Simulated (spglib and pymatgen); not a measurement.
```cif
data_Ag4Sc2
_chemical_formula_sum 'Sc2 Ag4'
_space_group_name_H-M_alt 'I4/mmm'
_space_group_IT_number 139
_space_group_name_Hall '-I 4 2'
_cell_length_a 3.53826
_cell_length_b 3.53826
_cell_length_c 8.92642
_cell_angle_alpha 90.000
_cell_angle_beta 90.000
_cell_angle_gamma 90.000
loop_
_atom_site_label
_atom_site_type_symbol
_atom_site_symmetry_multiplicity
_atom_site_Wyckoff_symbol
_atom_site_fract_x
_atom_site_fract_y
_atom_site_fract_z
_atom_site_occupancy
Sc1 Sc 2 a 0.00000 0.00000 0.00000 1
Ag1 Ag 4 e 0.00000 0.00000 0.33336 1
```

Do the factor-group analysis of the Γ-point phonons.

Point group 4/mmm, 3 atoms in the primitive cell, 9 modes. Γ = A1g + Eg + 2A2u + 2Eu. Acoustic: A2u + Eu. IR active: A2u + Eu. Raman active: A1g + Eg. Silent: none. (Labels as in phonopy's character tables, standard setting.)

Coordinates from mp-1018128 of the Materials Project (computed, not measured). By spglib and pymatgen, symprec 0.01 Å.
